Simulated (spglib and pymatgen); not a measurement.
Ba(AlTe$_{2}$)$_{2}$: a form to analyse

```
CELL_PARAMETERS angstrom
      8.68740     0.00000     0.00000
      0.00000     8.68740     0.00000
      0.00000     0.00000     6.74163
ATOMIC_POSITIONS crystal
  Ba 0.50000 0.50000 0.00000
  Ba 0.00000 0.00000 0.00000
  Al 0.00000 0.50000 0.50000
  Al 0.50000 0.00000 0.50000
  Al 0.50000 0.00000 0.00000
  Al 0.00000 0.50000 0.00000
  Te 0.83500 0.66500 0.25062
  Te 0.33500 0.83500 0.25062
  Te 0.16500 0.33500 0.25062
  Te 0.66500 0.16500 0.25062
  Te 0.83500 0.33500 0.74938
  Te 0.33500 0.16500 0.74938
  Te 0.16500 0.66500 0.74938
  Te 0.66500 0.83500 0.74938
```

Task: Give the reciprocal lattice vectors (with 2π) and the volume of the Brillouin zone.

Result: rows in 1/Å:
```
0.7233  0.0000  0.0000
0.0000  0.7233  0.0000
0.0000  0.0000  0.9320
```

Zone volume 0.4875 Å⁻³.

Task: How many irreducible k-points remain of a Γ-centred 4×4×5 mesh, with time reversal?

Result: 18 of 80.

Structure: Materials Project mp-28505, relaxed with DFT. (spglib and pymatgen; tolerance 0.01 Å.)
